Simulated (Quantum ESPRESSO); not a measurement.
Rb2LiGaF6, space group Fm-3m (No. 225):

```
CELL_PARAMETERS angstrom
      0.00000     4.16502     4.16502
      4.16502     0.00000     4.16502
      4.16502     4.16502     0.00000
ATOMIC_POSITIONS crystal
  Rb 0.25000 0.25000 0.25000
  Rb 0.75000 0.75000 0.75000
  Li 0.50000 0.50000 0.50000
  Ga 0.00000 0.00000 0.00000
  F  0.23380 0.23380 0.76620
  F  0.76620 0.76620 0.23380
  F  0.76620 0.23380 0.23380
  F  0.23380 0.76620 0.76620
  F  0.23380 0.76620 0.23380
  F  0.76620 0.23380 0.76620
```
Geometry: a computed entry of the Materials Project; it was not checked against measured cells. It is Rb2LiGaF6 in Fm-3m; whether this form has been observed was not checked. Stability against distortions was not tested.

```tsv
site	Wyckoff letter	site symmetry
Rb	c	-43m
Li	b	m-3m
Ga	a	m-3m
F	e	4mm
```

Cores are frozen. Against all-electron runs on small test molecules, this scheme's |Vzz| missed by −6 to +4 % (−29 % in KF) on F.

Question: Where does symmetry force the field gradient to vanish or to be axial, and what does a PBE PAW density (pw.x of a modified build of Quantum ESPRESSO, JTH datasets) with the all-electron reconstruction of Petrilli and co-workers give?

Answer: 
```csv
site,by symmetry,Vzz (a.u.),η_Q
Rb,vanishes (cubic site),0,–
Li,vanishes (cubic site),0,–
Ga,vanishes (cubic site),0,–
F,"axial, η = 0 (an axis of order 3 or more)",1.087,0.00
```
